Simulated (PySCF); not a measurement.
Gas-phase reaction: GaCl + HCl ⇌ GaH + 2 Cl

Computed with PySCF and rigid-rotor harmonic-oscillator thermochemistry at 1 bar. † marks an energy on the PBE0/def2-TZVP geometry and frequencies. Open shells (unrestricted): Cl (multiplicity 2); the rest are closed-shell singlets. Spin-orbit splitting is ignored; it lowers the true energy and changes the entropy of Cl. Ga: all electrons, no relativistic terms. GaH: computed as isolated molecules; such fragments, hydroxides, amides, oligomers or adducts are transient or little studied in the gas.

PBE/def2-TZVP† gives ΔH°(298 K) = 635 kJ.

Q: What do ωB97X-V/def2-TZVP†, PBE0/def2-QZVP†, r2SCAN/def2-TZVP† give?

A: ωB97X-V/def2-TZVP†: 615 kJ; PBE0/def2-QZVP†: 622 kJ; r2SCAN/def2-TZVP†: 628 kJ. For scale, ΔH°(298 K) is 635 kJ at this level, 623 kJ at ωB97M-V/def2-TZVP†, and runs from 433 to 714 kJ over the 20 levels computed.
